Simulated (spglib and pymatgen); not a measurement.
Space group Fmmm (No. 69); a = 2.8508 Å, b = 3.9943 Å, c = 20.1113 Å, α = β = γ = 90.00°

| atom | site | symmetry | x | y | z |
|---|---|---|---|---|---|
| Cr | 4a | mmm | 0.0000 | 0.0000 | 0.0000 |
| Fe | 8i | mm2 | 0.0000 | 0.0000 | 0.4004 |
| Fe | 8i | mm2 | 0.0000 | 0.0000 | 0.1998 |

### Question
What layers does a cut along (010) meet, and what is the surface unit cell?

### Answer
Surface mesh 2.851 Å × 10.156 Å, angle 98.1°, area 28.67 Å². The stacking repeats (up to a lateral shift) every 1.997 Å. Layers (atoms within 0.1 Å grouped), per mesh:

| layer | height (Å) | atoms | gap to next (Å) |
|---|---|---|---|
| 1 | 0.00 | Cr Fe4 | 2.00 |

The structure is the DFT-relaxed one (GGA, GGA+U or r2SCAN) of Materials Project entry mp-1226230. By spglib and pymatgen, symprec 0.01 Å.
